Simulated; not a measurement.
Planning a run of the program on SiGeH2 (chair-type functionalised monolayer). The input:

```yaml
crystal:
  lattice:
    - [3.9728191049, 0.0, 0.0]
    - [-1.9864095525, 3.4405622695, 0.0]
    - [0.0, 0.0, 30.7]
  atoms:
    - { symbol: Si, position: [0.3333333333, 0.6666666667, 0.5125844937] }
    - { symbol: Ge, position: [0.6666666667, 0.3333333333, 0.4890252892] }
    - { symbol: H, position: [0.3333333333, 0.6666666667, 0.5614593608] }
    - { symbol: H, position: [0.6666666667, 0.3333333333, 0.4385406392] }
  periodic: [true, true, false]
kpoints:
  mp_grid: { grid: [6, 6, 1] }
hamiltonian:
  xc: pbe
  pseudopotentials: { kind: paw, paw: { folder: soft_1 } }
scf:
  occupations: { method: fixed }
gw:
  n_empty_bands: 378
  ecut_chi: 54.0
  qp_bands: [v2, c2]
  qp_kpoints: band_edges
  screening: { model: godby_needs }
```

```sh
dft run input.yaml --threads 4 --pin off --max-ram 17510MiB --backend cpu --events-out ev --progress --plain --runs-dir out
```

Question: Estimate wall time and host memory on 4 threads of AMD EPYC 9R45, shared host.

It took 49 s; on shared hardware allow 24 s to 98 s. Peak host memory was 3.8 GiB. The sizes that set the cost: 8251 plane waves a state, 7 irreducible k points, 388 bands summed, 403 plane waves in the screening and 8 SCF cycles.

The screening grows as filled bands × empty bands × pairs of k points, times the square of the screening basis for the matrix.

[Paths, hosts, dates, memory and timing lines, banners, echoed tables and standing remarks are left out of the program output.]

[Logs are printed without paths, hosts, clocks, repeated set-up lines and the standing remarks that a program may print on its own settings, such as how far it seeks lower states.]

[Runs of the session that timed out or met a known fault of the program may be left out.]

[Cells called generated may have been cut or substituted from an entry of the Crystallography Open Database or the Materials Project.]

[Hosts, paths, dates, database ids (printed as entryN), source tags and the programs' standing remarks are cut or masked in the printed files.]
